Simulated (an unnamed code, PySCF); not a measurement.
Spin states of H2Ti (SMILES [TiH2]), each relaxed with B3LYP-D3(BJ)/def2-TZVP.
State 1 (charge 0, multiplicity 3):
```xyz
3

Ti     0.311     0.089     0.438
H      0.066    -1.537    -0.178
H     -0.410     1.495    -0.330
```
State 2 (charge 0, multiplicity 1):
```json
[
 {"atom": "Ti", "x (Å)": "0.3494", "y (Å)": "0.0980", "z (Å)": "0.4939"},
 {"atom": "H", "x (Å)": "0.0274", "y (Å)": "-1.4214", "z (Å)": "-0.2125"},
 {"atom": "H", "x (Å)": "-0.4099", "y (Å)": "1.3708", "z (Å)": "-0.3518"}
]
```

```tsv
level	energy of the multiplicity-1 state less that of the multiplicity-3 state (kcal/mol)	cost
SVWN5/def2-TZVPP	22.71	×0.5
PBE-D3(BJ)/def2-TZVPP	26.18	×1
BLYP/def2-TZVPP	23.57	×1
BLYP-D4/def2-TZVPP	23.52	×1
r2SCAN-D3(BJ)/def2-TZVPP	33.61	×3
r2SCANh/def2-TZVPP	35.00	×2
B3LYP/def2-TZVPP	27.24	×0.9
PBE0/def2-TZVPP	31.32	×0.9
BHLYP/def2-TZVPP	33.94	×1
BHLYP-D3(BJ)/def2-TZVPP	33.93	×1
BHLYP-D4/def2-TZVPP	33.92	×1
CAM-B3LYP/def2-TZVPP	29.07	×1
CAM-B3LYP-D3(BJ)/def2-TZVPP	29.07	×1
wB97X-V/def2-TZVPP	27.26	×3
wB97M-V/def2-TZVPP	24.12	×3
B2PLYP/def2-TZVPP	26.82	×1
B2PLYP-D3(BJ)/def2-TZVPP	26.82	×1
B2PLYP-D4/def2-TZVPP	26.81	×1
CCSD/def2-SVP	37.09	-
CCSD(T)/CBS(def2-SVP, def2-TZVPP)	30.04	×7
```

The rows run from 22.71 (SVWN5/def2-TZVPP) to 37.09 kcal/mol (CCSD/def2-SVP). The dispersion term adds -0.05 in BLYP-D4, -0.01 in BHLYP-D3(BJ), -0.02 in BHLYP-D4. The 10 functionals in def2-TZVPP without D3 or D4 span 12.29, from SVWN5 to r2SCANh.

Singlets are restricted, other states unrestricted; no spin–orbit coupling, no relativity up to Kr; see below for the cores. The largest T1 diagnostic is 0.116.

Correlated levels freeze the inner cores; with def2 sets outer-core shells near the valence are correlated too. CBS(a, b) extrapolates the correlation energy as X⁻³ and adds the Hartree–Fock energy of set b.

Doubts at one or more of the structures used: a restricted determinant that unrestricted orbitals would lower (B2PLYP/def2-TZVPP, B2PLYP-D3(BJ)/def2-TZVPP, B2PLYP-D4/def2-TZVPP, CCSD/def2-SVP, CCSD(T)/CBS(def2-SVP, def2-TZVPP)); T1 above 0.05 (CCSD/def2-SVP, CCSD(T)/CBS(def2-SVP, def2-TZVPP)).

The values were computed with the unnamed code with Gaussian orbitals; PySCF for the dispersion terms.

Costs are rough ratios of core time to PBE/def2-TZVPP (about 13 s over the structures, on one shared machine); a dash marks a level with no comparable run of its own.
